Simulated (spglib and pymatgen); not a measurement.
This cell was written in a non-standard basis with a shifted origin.

```cif
data_H8Li4N4
_chemical_formula_sum 'H8 Li4 N4'
_space_group_name_H-M_alt 'P 1'
_space_group_IT_number 1
_cell_length_a 6.17905
_cell_length_b 11.32962
_cell_length_c 6.17904
_cell_angle_alpha 124.665
_cell_angle_beta 132.919
_cell_angle_gamma 23.541
loop_
_space_group_symop_operation_xyz
  'x, y, z'
loop_
_atom_site_label
_atom_site_type_symbol
_atom_site_fract_x
_atom_site_fract_y
_atom_site_fract_z
_atom_site_occupancy
H1 H 0.81900 0.22824 0.24594 1
H2 H 0.63031 0.95671 0.74367 1
H3 H 0.90215 0.11031 0.95585 1
H4 H 0.12476 0.68846 0.47214 1
H5 H 0.54293 0.73051 0.20389 1
H6 H 0.06958 0.10942 0.62574 1
H7 H 0.90423 0.94377 0.62485 1
H8 H 0.24104 0.44042 0.45920 1
Li1 Li 0.02925 0.40098 0.91641 1
Li2 Li 0.78588 0.64435 0.67304 1
Li3 Li 0.27262 0.15761 0.15978 1
Li4 Li 0.27925 0.65098 0.16641 1
N1 N 0.61071 0.30458 0.03621 1
N2 N 0.17893 0.76624 0.52775 1
N3 N 0.88605 0.52078 0.28167 1
N4 N 0.44131 0.01232 0.82001 1
```

### Question
What is the symmetry of this crystal? Give space group, standard cell and sites.

### Answer
Tetragonal, point group -4, Pearson symbol tI32; the primitive cell holds 16 atoms. Sites, in one of the equivalent choices of origin:

Space group I-4 (No. 82); a = 4.936 Å, b = 4.936 Å, c = 10.198 Å, α = 90.00°, β = 90.00°, γ = 90.00°

| atom | site | symmetry | x | y | z |
|---|---|---|---|---|---|
| Li | 2d | -4.. | 0.5000 | 0.0000 | 0.2500 |
| Li | 4f | 2.. | 0.5000 | 0.0000 | 0.0066 |
| Li | 2a | -4.. | 0.0000 | 0.0000 | 0.0000 |
| H | 8g | 1 | 0.1655 | 0.0833 | 0.6239 |
| H | 8g | 1 | 0.1131 | 0.2301 | 0.1926 |
| N | 8g | 1 | 0.2458 | 0.2308 | 0.1156 |

Coordinates from mp-23702 of the Materials Project (computed, not measured). By spglib and pymatgen, symprec 0.01 Å.
